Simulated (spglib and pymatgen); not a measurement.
**EuHg$_{2}$ in P6/mmm**

```cif
data_EuHg2
_chemical_formula_sum 'Eu1 Hg2'
_space_group_name_H-M_alt 'P6/mmm'
_space_group_IT_number 191
_space_group_name_Hall '-P 6 2'
_cell_length_a 5.01997
_cell_length_b 5.01997
_cell_length_c 3.71969
_cell_angle_alpha 90.000
_cell_angle_beta 90.000
_cell_angle_gamma 120.000
loop_
_atom_site_label
_atom_site_type_symbol
_atom_site_symmetry_multiplicity
_atom_site_Wyckoff_symbol
_atom_site_fract_x
_atom_site_fract_y
_atom_site_fract_z
_atom_site_occupancy
Eu1 Eu 1 a 0.00000 0.00000 0.00000 1
Hg1 Hg 2 d 0.33333 0.66667 0.50000 1
```

### Question
What layers does a cut along (001) meet, and what is the surface unit cell?

### Answer
Surface mesh 5.020 Å × 5.020 Å, angle 120.0°, area 21.82 Å². The stacking repeats (up to a lateral shift) every 3.720 Å. Layers (atoms within 0.1 Å grouped), per mesh:

```tsv
layer	height (Å)	atoms	gap to next (Å)
1	0.00	Eu	1.86
2	1.86	Hg2	1.86
```

Coordinates from mp-20719 of the Materials Project (computed, not measured). By spglib and pymatgen, symprec 0.01 Å.
